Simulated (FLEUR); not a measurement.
# Fixed-spin-moment curve of MnZn with FLEUR

Wanted: E(M) for MnZn, with its minima.

Program: FLEUR MaX-R8.1. Level of theory: PBE; all-electron FLAPW, Dirac cores, scalar-relativistic bands. Results are calculated unless marked as measured.

### 1. The starting structure

The structure is cubic, space group Pm-3m (No. 221). The conventional cell has a = 3.070 Å, b = 3.070 Å, c = 3.070 Å, α = 90.00°, β = 90.00°, γ = 90.00°. Mn has 8 Zn at 2.66 Å nearest. Nearest to Zn lie 8 Mn at 2.66 Å. Farther neighbours are not listed.

Coordinates:

```cif
data_structure
_symmetry_space_group_name_H-M 'P 1'
_symmetry_Int_Tables_number 1
_cell_length_a 3.0700
_cell_length_b 3.0700
_cell_length_c 3.0700
_cell_angle_alpha 90.000
_cell_angle_beta 90.000
_cell_angle_gamma 90.000
_cell_volume 28.93
loop_
_atom_site_label
_atom_site_type_symbol
_atom_site_fract_x
_atom_site_fract_y
_atom_site_fract_z
_atom_site_occupancy
Mn1 Mn 0.00000 0.00000 0.00000 1
Zn2 Zn 0.50000 0.50000 0.50000 1
```

### 2. Unconstrained state

The free run tells which range of moments is worth scanning.

inpgen writes inp.xml from crystal.txt; cutoffs, mixing, functional, smearing and local orbitals are then set in the file. The k list default-1 (kpts.xml, not shown) is a Γ-centred 12×12×12 mesh; where the ranks do not divide the number of points, some are split in two of half the weight.

inp.xml

```
<?xml version="1.0" encoding="UTF-8" standalone="no"?>
<fleurInput fleurInputVersion="0.39">
   <comment>
      MnZn
   </comment>
   <calculationSetup>
      <cutoffs Kmax="3.6" Gmax="10.8" GmaxXC="10.8" numbands="0"/>
      <scfLoop itmax="120" minDistance="0.00002" maxIterBroyd="15" imix="Anderson" alpha="0.05" precondParam="0.0" spinf="2.0" sdNocoIR="T"/>
      <coreElectrons ctail="T" frcor="F" kcrel="0" coretail_lmax="0"/>
      <xcFunctional name="pbe" relativisticCorrections="F"/>
      <magnetism jspins="2"/>
      <soc l_soc="F" theta="0.0" phi="0.0" spav="F"/>
      <expertModes spex="0" secvar="F"/>
      <geometryOptimization l_f="F" forcealpha="1.0" forcemix="BFGS" epsdisp="0.00001" epsforce="0.00001"/>
      <ldaU l_linMix="F" mixParam="0.05" spinf="1.0"/>
   </calculationSetup>
   <cell>
      <bzIntegration valenceElectrons="27.0" mode="hist" fermiSmearingEnergy="0.00183747">
         <kPointListSelection listName="default-1"/>
         <xi:include xmlns:xi="http://www.w3.org/2001/XInclude" href="kpts.xml"> </xi:include>
      </bzIntegration>
      <xi:include xmlns:xi="http://www.w3.org/2001/XInclude" href="sym.xml"> </xi:include>
      <bulkLattice scale="1.0">
         <bravaisMatrix>
            <row-1>    5.8014592025219995     0.0000000000000000     0.0000000000000000</row-1>
            <row-2>    0.0000000000000000     5.8014592025219995     0.0000000000000000</row-2>
            <row-3>    0.0000000000000000     0.0000000000000000     5.8014592025219995</row-3>
         </bravaisMatrix>
      </bulkLattice>
   </cell>
   <atomSpecies>
      <species name="Manganese 3.500" element="Mn" atomicNumber="25">
         <mtSphere radius="2.45" gridPoints="811" logIncrement="0.015"/>
         <atomicCutoffs lmax="10" lnonsphr="8"/>
         <electronConfig flipSpins="F">
            <coreConfig>(1s1/2) (2s1/2) (2p1/2) (2p3/2)</coreConfig>
            <valenceConfig>(3s1/2) (3p1/2) (3p3/2) (4s1/2) (3d3/2) (3d5/2)</valenceConfig>
            <stateOccupation state="(3d3/2)" spinUp="1.25" spinDown="0.75"/>
            <stateOccupation state="(3d5/2)" spinUp="3.0" spinDown="0.0"/>
         </electronConfig>
         <energyParameters s="4" p="4" d="3" f="4"/>
         <lo type="SCLO" l="0" n="3" eDeriv="0"/>
         <lo type="SCLO" l="1" n="3" eDeriv="0"/>
      </species>
      <species name="Zinc (Zn)" element="Zn" atomicNumber="30">
         <mtSphere radius="2.45" gridPoints="811" logIncrement="0.015"/>
         <atomicCutoffs lmax="10" lnonsphr="8"/>
         <electronConfig flipSpins="F">
            <coreConfig>(1s1/2) (2s1/2) (2p1/2) (2p3/2) (3s1/2) (3p1/2) (3p3/2)</coreConfig>
            <valenceConfig>(4s1/2) (3d3/2) (3d5/2)</valenceConfig>
         </electronConfig>
         <energyParameters s="4" p="4" d="3" f="4"/>
      </species>
   </atomSpecies>
   <atomGroups>
      <atomGroup species="Manganese 3.500">
         <relPos label="                   1">.0000000000 .0000000000 .0000000000</relPos>
         <force calculate="T" relaxXYZ="TTT"/>
      </atomGroup>
      <atomGroup species="Zinc (Zn)">
         <relPos label="                   2">1.000/2.000 1.000/2.000 1.000/2.000</relPos>
         <force calculate="T" relaxXYZ="TTT"/>
      </atomGroup>
   </atomGroups>
   <output dos="F" band="F" slice="F">
      <bandDOS minEnergy="-.5*Htr" maxEnergy="0.5*Htr" sigma="0.015" storeEVData="T"/>
      <plotting iplot="0" polar="F">
         <plot TwoD="T" vec1="  1.0  0.0  0.0" vec2="  0.0  1.0  0.0" vec3="  0.0  0.0  1.0" zero="  0.0  0.0  0.0" file="plot"/>
      </plotting>
      <moessbauerParams electricFieldGradient="F" isomerShift="F" coreHyperfine="F" valenceHyperfine="F"/>
   </output>
</fleurInput>
```

crystal.txt

```
MnZn
&input film=F cartesian=F /
3.07000000000  0.00000000000  0.00000000000
0.00000000000  3.07000000000  0.00000000000
0.00000000000  0.00000000000  3.07000000000
1.8897261246
1.0 1.0 1.0

2
25 0.00000000000  0.00000000000  0.00000000000 : 3.500
30 0.50000000000  0.50000000000  0.50000000000

&kpt div1=12 div2=12 div3=12 gamma=T /
```

The run is started by

```
$ OMP_NUM_THREADS=1 inpgen -f crystal.txt > inpgen.log  # inp.xml is then edited as shown
$ OMP_NUM_THREADS=1 mpirun -n 4 fleur_MPI > fleur.log
```

The program printed:

```text
Welcome to FLEUR        (www.flapw.de)
      MaX-Release 8.1          (www.max-centre.eu)

 ========== k-point set info ==========
 Selected k-point list: default-1
 k-point list type: mesh
 12 x 12 x 12
 Number of k points: 84

 ------------Calculation Setup---------------------------
 Number of MPI-tasks      :            4
 Number of PE/node        :            4
 Number of OMP-threads    :            1
 k-points in parallel     :            4
 pe's per k-point         :            1
 No of k-point loops      :           21
 Eigenvalue solver        :       lapack
 Number of basis functions:          183
 Approximate size of matrices (H+S) per k-point:         0.000 GB
 --------------------------------------------------------
 Iteration:     1   Distance:      15.90194833 me/bohr^3
 Iteration:     2   Distance:      11.29570831 me/bohr^3
 Iteration:     3   Distance:       5.09225225 me/bohr^3
 Iteration:     4   Distance:       4.96417638 me/bohr^3
 Iteration:     5   Distance:       2.93708876 me/bohr^3
 Iteration:     6   Distance:       0.93206061 me/bohr^3
 Iteration:     7   Distance:       0.90556650 me/bohr^3
 Iteration:     8   Distance:       0.29620574 me/bohr^3
 Iteration:     9   Distance:       0.38206182 me/bohr^3
 Iteration:    10   Distance:       0.23548626 me/bohr^3
 Iteration:    11   Distance:       0.23674811 me/bohr^3
 Iteration:    12   Distance:       0.11880582 me/bohr^3
 Iteration:    13   Distance:       0.23218174 me/bohr^3
 Iteration:    14   Distance:       0.04218932 me/bohr^3
 Iteration:    15   Distance:       0.03351165 me/bohr^3
 Iteration:    16   Distance:       0.03331345 me/bohr^3
 Iteration:    17   Distance:       0.03172929 me/bohr^3
 Iteration:    18   Distance:       0.01344481 me/bohr^3
 Iteration:    19   Distance:       0.00551631 me/bohr^3
 Iteration:    20   Distance:       0.00417632 me/bohr^3
 Iteration:    21   Distance:       0.00189368 me/bohr^3
 Iteration:    22   Distance:       0.00075577 me/bohr^3
 Iteration:    23   Distance:       0.00056549 me/bohr^3
 Iteration:    24   Distance:       0.00009282 me/bohr^3
 Iteration:    25   Distance:       0.00001107 me/bohr^3

 ********************************************************************
 Run finished successfully
 Stop message:
   all done
 ********************************************************************

--- out.xml (last complete iteration) ---
<iteration numberForCurrentRun="   25" overallNumber="   25">
         <energyParameters units="Htr">
            <atomicEP atomType="1" spin="1" branch="4s" branchLowest="-2.68" branchHighest="1.55" value="0.1499013925"/>
            <atomicEP atomType="1" spin="1" branch="4p" branchLowest="-1.52" branchHighest="2.07" value="0.2815773538"/>
            <atomicEP atomType="1" spin="1" branch="3d" branchLowest="-9.99" branchHighest="0.31" value="0.1982884417"/>
            <atomicEP atomType="1" spin="1" branch="4f" branchLowest="-9.99" branchHighest="3.03" value="0.5923368032"/>
            <loAtomicEP atomType="1" spin="1" branch="3s" branchLowest="-26.83" branchHighest="-2.68" value="-2.6883282718"/>
            <loAtomicEP atomType="1" spin="1" branch="3p" branchLowest="-22.64" branchHighest="-1.52" value="-1.5402013938"/>
            <atomicEP atomType="2" spin="1" branch="4s" branchLowest="-4.36" branchHighest="1.05" value="0.1195743815"/>
            <atomicEP atomType="2" spin="1" branch="4p" branchLowest="-2.67" branchHighest="1.63" value="0.2908292574"/>
            <atomicEP atomType="2" spin="1" branch="3d" branchLowest="-9.99" branchHighest="0.06" value="0.0232577291"/>
            <atomicEP atomType="2" spin="1" branch="4f" branchLowest="-9.99" branchHighest="3.21" value="0.6301816819"/>
            <atomicEP atomType="1" spin="2" branch="4s" branchLowest="-2.55" branchHighest="1.64" value="0.1772704737"/>
            <atomicEP atomType="1" spin="2" branch="4p" branchLowest="-1.40" branchHighest="2.16" value="0.3011625051"/>
            <atomicEP atomType="1" spin="2" branch="3d" branchLowest="-9.99" branchHighest="0.44" value="0.2967844438"/>
            <atomicEP atomType="1" spin="2" branch="4f" branchLowest="-9.99" branchHighest="3.13" value="0.6054957233"/>
            <loAtomicEP atomType="1" spin="2" branch="3s" branchLowest="-26.77" branchHighest="-2.55" value="-2.5604065040"/>
            <loAtomicEP atomType="1" spin="2" branch="3p" branchLowest="-22.60" branchHighest="-1.40" value="-1.4147648267"/>
            <atomicEP atomType="2" spin="2" branch="4s" branchLowest="-4.36" branchHighest="1.05" value="0.1011431800"/>
            <atomicEP atomType="2" spin="2" branch="4p" branchLowest="-2.67" branchHighest="1.62" value="0.2694718049"/>
            <atomicEP atomType="2" spin="2" branch="3d" branchLowest="-9.99" branchHighest="0.06" value="0.0223997425"/>
            <atomicEP atomType="2" spin="2" branch="4f" branchLowest="-9.99" branchHighest="3.21" value="0.6070818602"/>
         </energyParameters>
         <bandgap value="0.0119093931" units="eV"/>
         <sumValenceSingleParticleEnergies value="-12.3490249127" units="Htr"/>
         <FermiEnergy value="0.2754458929" units="Htr"/>
         <valenceDensity>
            <mtCharges spin="1">
               <mtCharge atomType="1" total="8.5581022" s="1.1800142" p="3.1630986" d="4.2052089" f="0.0075262"/>
               <mtCharge atomType="2" total="5.5327178" s="0.3249663" p="0.2800212" d="4.9108572" f="0.0128137"/>
            </mtCharges>
            <mtCharges spin="2">
               <mtCharge atomType="1" total="5.2964730" s="1.1575202" p="3.1639527" d="0.9657747" f="0.0072908"/>
               <mtCharge atomType="2" total="5.6241776" s="0.3789131" p="0.3571112" d="4.8811511" f="0.0054918"/>
            </mtCharges>
            <spinDependentCharge spin="1" total="15.0838111" interstitial="0.9929911" mtSpheres="14.0908200"/>
            <spinDependentCharge spin="2" total="11.9161889" interstitial="0.9955384" mtSpheres="10.9206505"/>
            <totalCharge value="27.0000000000"/>
         </valenceDensity>
         <coreStates atomType="     1" atomicNumber=" 25" spin="1" kinEnergy="    526.7703848709" eigValSum="   -330.4571633848" lostElectrons=" 0.000000">
            <state n="1" l="0" j="0.5" energy="-235.7081261467" weight="1.0000000000"/>
            <state n="2" l="0" j="0.5" energy="-26.8260328547" weight="1.0000000000"/>
            <state n="2" l="1" j="0.5" energy="-22.8962174669" weight="1.0000000000"/>
            <state n="2" l="1" j="1.5" energy="-22.5133934583" weight="2.0000000000"/>
         </coreStates>
         <coreStates atomType="     1" atomicNumber=" 25" spin="2" kinEnergy="    527.3158867750" eigValSum="   -330.2876443667" lostElectrons=" 0.000000">
            <state n="1" l="0" j="0.5" energy="-235.7085572586" weight="1.0000000000"/>
            <state n="2" l="0" j="0.5" energy="-26.7742009440" weight="1.0000000000"/>
            <state n="2" l="1" j="0.5" energy="-22.8575589379" weight="1.0000000000"/>
            <state n="2" l="1" j="1.5" energy="-22.4736636132" weight="2.0000000000"/>
         </coreStates>
         <coreStates atomType="     2" atomicNumber=" 30" spin="1" kinEnergy="    858.1983085711" eigValSum="   -513.6360408015" lostElectrons=" 0.000620">
            <state n="1" l="0" j="0.5" energy="-349.5795331985" weight="1.0000000000"/>
            <state n="2" l="0" j="0.5" energy="-42.1674807106" weight="1.0000000000"/>
            <state n="2" l="1" j="0.5" energy="-37.0866405418" weight="1.0000000000"/>
            <state n="2" l="1" j="1.5" energy="-36.2094212675" weight="2.0000000000"/>
            <state n="3" l="0" j="0.5" energy="-4.3587934556" weight="1.0000000000"/>
            <state n="3" l="1" j="0.5" energy="-2.7501532586" weight="1.0000000000"/>
            <state n="3" l="1" j="1.5" energy="-2.6372985508" weight="2.0000000000"/>
         </coreStates>
         <coreStates atomType="     2" atomicNumber=" 30" spin="2" kinEnergy="    858.1870898757" eigValSum="   -513.6295440463" lostElectrons=" 0.000633">
            <state n="1" l="0" j="0.5" energy="-349.5798709074" weight="1.0000000000"/>
            <state n="2" l="0" j="0.5" energy="-42.1666228791" weight="1.0000000000"/>
            <state n="2" l="1" j="0.5" energy="-37.0861527475" weight="1.0000000000"/>
            <state n="2" l="1" j="1.5" energy="-36.2088997445" weight="2.0000000000"/>
            <state n="3" l="0" j="0.5" energy="-4.3575612115" weight="1.0000000000"/>
            <state n="3" l="1" j="0.5" energy="-2.7490539210" weight="1.0000000000"/>
            <state n="3" l="1" j="1.5" energy="-2.6362414454" weight="2.0000000000"/>
         </coreStates>
         <allElectronCharges>
            <spinDependentCharge spin="1" total="29.0838111" interstitial="0.9935677" mtSpheres="28.0902434"/>
            <spinDependentCharge spin="2" total="25.9161889" interstitial="0.9961267" mtSpheres="24.9200622"/>
            <totalCharge value="54.9999999851"/>
         </allElectronCharges>
         <magneticMomentsInMTSpheres units="muBohr">
            <globalMagMoment atomType="1" vec="0.00000   0.00000   3.26163"/>
            <localMagMoment atomType="1" vec="0.00000   0.00000   3.26163"/>
            <globalMagMoment atomType="2" vec="0.00000   0.00000  -0.09145"/>
            <localMagMoment atomType="2" vec="0.00000   0.00000  -0.09145"/>
         </magneticMomentsInMTSpheres>
         <moessbauerParams unitsHFF="kG" unitsIS="e/bohr^3" unitsEFG="Htr/bohr^2">
         </moessbauerParams>
         <totalEnergy value="    -2954.7723828748" units="Htr">
            <sumOfEigenvalues value="    -1700.3594175121">
               <coreElectrons value="-1688.0103925994"/>
               <valenceElectrons value="-12.3490249127"/>
            </sumOfEigenvalues>
            <densityCoulombPotentialIntegral value="-4541.8698077384"/>
            <densityEffectivePotentialIntegral value="-4702.9400723375"/>
            <chargeDenXCDenIntegral value="-124.0034995359"/>
            <FockExchangeEnergyValence value="0.0000000000"/>
            <FockExchangeEnergyCore value="0.0000000000"/>
            <atomTypeDependentContributions atomType="1">
               <electronNucleiInteractionDifferentMTs value="1380.9470306188"/>
               <MadelungTerm value="-9.1238626445"/>
            </atomTypeDependentContributions>
            <atomTypeDependentContributions atomType="2">
               <electronNucleiInteractionDifferentMTs value="2162.9768552819"/>
               <MadelungTerm value="-9.3668857499"/>
            </atomTypeDependentContributions>
            <tkbTimesEntropy value="0.0004694119"/>
            <freeEnergy value="-2954.7728522867"/>
            <extrapolationTo0K value="-2954.7726175807"/>
         </totalEnergy>
         <densityConvergence units="me/bohr^3">
            <chargeDensity spin="1" distance="0.0000068391"/>
            <chargeDensity spin="2" distance="0.0000086852"/>
            <overallChargeDensity distance="0.0000110367"/>
            <spinDensity distance="0.0000110728"/>
         </densityConvergence>
      </iteration>
```

Wall time 24 s (4 MPI ranks of Arm Neoverse V1, shared host); peak memory 0.22 GiB.

Read from the output:

```
free energy                                                       : -80403.4654 eV
program's band gap on this mesh (in a metal only a level spacing) : 0.01191 eV
magnetization                                                     : 3.168 μB
final state                                                       : ferromagnetic, with opposed induced moments
largest moment                                                    : 3.262 μB
```

After 25 cycles the largest moment stands at 3.26 μB.

### 3. No spin polarisation

inp.xml: that of step 2 with these lines changed.

```diff
@@ -10,3 +10,3 @@
       <xcFunctional name="pbe" relativisticCorrections="F"/>
-      <magnetism jspins="2"/>
+      <magnetism jspins="1"/>
       <soc l_soc="F" theta="0.0" phi="0.0" spav="F"/>
@@ -31,3 +31,3 @@
    <atomSpecies>
-      <species name="Manganese 3.500" element="Mn" atomicNumber="25">
+      <species name="Manganese (Mn)" element="Mn" atomicNumber="25">
          <mtSphere radius="2.45" gridPoints="811" logIncrement="0.015"/>
@@ -37,4 +37,4 @@
             <valenceConfig>(3s1/2) (3p1/2) (3p3/2) (4s1/2) (3d3/2) (3d5/2)</valenceConfig>
-            <stateOccupation state="(3d3/2)" spinUp="1.25" spinDown="0.75"/>
-            <stateOccupation state="(3d5/2)" spinUp="3.0" spinDown="0.0"/>
+            <stateOccupation state="(3d3/2)" spinUp="1.000000" spinDown="1.000000"/>
+            <stateOccupation state="(3d5/2)" spinUp="1.500000" spinDown="1.500000"/>
          </electronConfig>
@@ -55,3 +55,3 @@
    <atomGroups>
-      <atomGroup species="Manganese 3.500">
+      <atomGroup species="Manganese (Mn)">
          <relPos label="                   1">.0000000000 .0000000000 .0000000000</relPos>
```

crystal.txt: that of step 2 with these lines changed.

```diff
@@ -9,3 +9,3 @@
 2
-25 0.00000000000  0.00000000000  0.00000000000 : 3.500
+25 0.00000000000  0.00000000000  0.00000000000
 30 0.50000000000  0.50000000000  0.50000000000
```

The program printed:

```text
[banner, memory and clock lines left out]
Welcome to FLEUR        (www.flapw.de)
      MaX-Release 8.1          (www.max-centre.eu)

 ========== k-point set info ==========
 Selected k-point list: default-1
 k-point list type: mesh
 12 x 12 x 12
 Number of k points: 84

 [... set-up left out ...]
 Iteration:     1   Distance:      19.05017021 me/bohr^3
 Iteration:     2   Distance:      12.29284664 me/bohr^3
 Iteration:     3   Distance:       5.97702426 me/bohr^3
 Iteration:     4   Distance:       6.47628670 me/bohr^3
 Iteration:     5   Distance:       3.51507516 me/bohr^3
 Iteration:     6   Distance:       2.05003526 me/bohr^3
 Iteration:     7   Distance:       1.35971005 me/bohr^3
 Iteration:     8   Distance:       0.24139798 me/bohr^3
 Iteration:     9   Distance:       0.21316659 me/bohr^3
 Iteration:    10   Distance:       0.01135226 me/bohr^3
 Iteration:    11   Distance:       0.02923871 me/bohr^3
 Iteration:    12   Distance:       0.00205504 me/bohr^3
 Iteration:    13   Distance:       0.00244303 me/bohr^3
 Iteration:    14   Distance:       0.00007842 me/bohr^3
 Iteration:    15   Distance:       0.00000798 me/bohr^3

 ********************************************************************
 Run finished successfully
 Stop message:
   all done
 ********************************************************************

--- out.xml (last complete iteration) ---
<iteration numberForCurrentRun="   15" overallNumber="   15">
         [... left out ...]
         <bandgap value="0.0011602885" units="eV"/>
         <sumValenceSingleParticleEnergies value="-12.4563133520" units="Htr"/>
         <FermiEnergy value="0.2579907151" units="Htr"/>
         [... left out ...]
         <totalEnergy value="    -2954.7355434464" units="Htr">
            <sumOfEigenvalues value="    -1700.8131033855">
               <coreElectrons value="-1688.3567900335"/>
               <valenceElectrons value="-12.4563133520"/>
            </sumOfEigenvalues>
         [... left out ...]
            <freeEnergy value="-2954.7370591023"/>
            <extrapolationTo0K value="-2954.7363012743"/>
         </totalEnergy>
         <densityConvergence units="me/bohr^3">
            <chargeDensity spin="1" distance="0.0000079820"/>
         </densityConvergence>
      </iteration>
```

Run time: 9.3 s. Hardware: 4 MPI ranks; peak memory 0.16 GiB.

This step gave:

- free energy: -80402.4914 eV
- program's band gap on this mesh (in a metal only a level spacing): 0.001160 eV
- final state: non-magnetic (no spin polarisation)

Its energy lies +974.0 meV a cell from the free run's.

[end of part 1 of 2]

[Logs and program files are shortened in this print: banners, set-up blocks, solver, clock and traceback lines can be left out without a mark of their own.]

[Logs are printed without paths, hosts, clocks, repeated set-up lines and the standing remarks that a program may print on its own settings, such as how far it seeks lower states.]

[Hosts, paths, dates, database ids (printed as entryN), source tags and the programs' standing remarks are cut or masked in the printed files.]

[Where a cell is said to come from a database of computed structures, the database is the Materials Project.]
